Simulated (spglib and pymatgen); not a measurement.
## TaBr₅ structure problem

```cif
data_Br60Ta12
_chemical_formula_sum 'Ta12 Br60'
_space_group_name_H-M_alt 'C2/m'
_space_group_IT_number 12
_space_group_name_Hall '-C 2y'
_cell_length_a 19.96893
_cell_length_b 19.06345
_cell_length_c 6.35840
_cell_angle_alpha 90.000
_cell_angle_beta 90.745
_cell_angle_gamma 90.000
loop_
_atom_site_label
_atom_site_type_symbol
_atom_site_symmetry_multiplicity
_atom_site_Wyckoff_symbol
_atom_site_fract_x
_atom_site_fract_y
_atom_site_fract_z
_atom_site_occupancy
Ta1 Ta 4 h 0.50000 0.10960 0.50000 1
Ta2 Ta 8 j 0.33314 0.39044 0.02077 1
Br1 Br 4 i 0.11572 0.00000 0.19762 1
Br2 Br 8 j 0.11194 0.18993 0.21615 1
Br3 Br 8 j 0.06667 0.09833 0.74811 1
Br4 Br 8 j 0.27798 0.31001 0.25687 1
Br5 Br 4 i 0.21770 0.00000 0.75944 1
Br6 Br 8 j 0.09991 0.40178 0.27604 1
Br7 Br 8 j 0.26683 0.09794 0.21109 1
Br8 Br 8 j 0.44486 0.19023 0.26000 1
Br9 Br 4 i 0.44906 0.00000 0.27682 1
```

With the formal charges Ta +5, Br -1, give the electrostatic site potentials and the Ewald energy per formula unit.

Ewald energy -108.87 eV per TaBr5 (-10504 kJ/mol). Potentials: Ta (4h) -32.69 V, Ta (8j) -32.58 V, Br (4i at 0.116, 0.000, 0.198) 14.55 V, Br (8j at 0.112, 0.190, 0.216) 9.85 V, Br (8j at 0.067, 0.098, 0.748) 10.18 V, Br (8j at 0.278, 0.310, 0.257) 9.85 V, Br (4i at 0.218, 0.000, 0.759) 14.48 V, Br (8j at 0.100, 0.402, 0.276) 10.22 V, Br (8j at 0.267, 0.098, 0.211) 10.24 V, Br (8j at 0.445, 0.190, 0.260) 9.90 V, Br (4i at 0.449, 0.000, 0.277) 14.49 V (zero of potential: the cell average). This is the point-charge term alone, without repulsion, polarisation or covalency.

Coordinates from mp-1203015 of the Materials Project (computed, not measured). (spglib and pymatgen; tolerance 0.01 Å.)
